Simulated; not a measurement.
## V$_{2}$O$_{3}$ in P-3m1

Space group P-3m1 (No. 164); a = 3.2382 Å, b = 3.2382 Å, c = 5.3164 Å, α = 90.00°, β = 90.00°, γ = 120.00°

| atom | site | symmetry | x | y | z |
|---|---|---|---|---|---|
| V | 2d | 3m. | 0.3333 | 0.6667 | 0.2566 |
| O | 1b | -3m. | 0.0000 | 0.0000 | 0.5000 |
| O | 2d | 3m. | 0.6667 | 0.3333 | 0.1426 |

**Question.** Generate every atomic position in the conventional cell.

**Answer.** 5 atoms, in fractional coordinates:

| atom | x | y | z |
|---|---|---|---|
| V | 0.3333 | 0.6667 | 0.2566 |
| V | 0.6667 | 0.3333 | 0.7434 |
| O | 0.0000 | 0.0000 | 0.5000 |
| O | 0.3333 | 0.6667 | 0.8574 |
| O | 0.6667 | 0.3333 | 0.1426 |

Relaxed structure: PBE, magnetic, in a state not proven the lowest, no dispersion term. The cell is a decorated prototype, which may or may not be a known phase. (spglib and pymatgen; tolerance 0.01 Å.)
